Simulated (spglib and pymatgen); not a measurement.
```cif
data_Ba10Er16Ni8O42
_chemical_formula_sum 'Ba10 Er16 Ni8 O42'
_space_group_name_H-M_alt 'I4/m'
_space_group_IT_number 87
_space_group_name_Hall '-I 4'
_cell_length_a 13.72007
_cell_length_b 13.72007
_cell_length_c 5.69855
_cell_angle_alpha 90.000
_cell_angle_beta 90.000
_cell_angle_gamma 90.000
loop_
_atom_site_label
_atom_site_type_symbol
_atom_site_symmetry_multiplicity
_atom_site_Wyckoff_symbol
_atom_site_fract_x
_atom_site_fract_y
_atom_site_fract_z
_atom_site_occupancy
Ba1 Ba 8 h 0.46250 0.13840 0.00000 1
Ba2 Ba 2 a 0.00000 0.00000 0.00000 1
Er1 Er 8 h 0.16700 0.25000 0.00000 1
Er2 Er 8 h 0.14300 0.08850 0.50000 1
Ni1 Ni 8 h 0.24550 0.04080 0.00000 1
O1 O 16 i 0.25820 0.14770 0.24620 1
O2 O 2 b 0.00000 0.00000 0.50000 1
O3 O 8 h 0.03810 0.36910 0.00000 1
O4 O 16 i 0.04780 0.17840 0.25020 1
```

### Question
With the formal charges Ba +2, Er +3, Ni +2, O -2, give the electrostatic site potentials and the Ewald energy per formula unit.

### Answer
Ewald energy -1004.86 eV per Ba5Er8Ni4O21 (-96954 kJ/mol). Potentials: Ba (8h) -18.87 V, Ba (2a) -16.69 V, Er (8h at 0.167, 0.250, 0.000) -30.77 V, Er (8h at 0.143, 0.088, 0.500) -30.24 V, Ni (8h) -25.05 V, O (16i at 0.258, 0.148, 0.246) 21.62 V, O (2b) 22.70 V, O (8h) 18.89 V, O (16i at 0.048, 0.178, 0.250) 21.91 V (zero of potential: the cell average). This is the point-charge term alone, without repulsion, polarisation or covalency.

The structure is the DFT-relaxed one (GGA, GGA+U or r2SCAN) of Materials Project entry mp-1214489. Worked out with spglib and pymatgen to 0.01 Å.
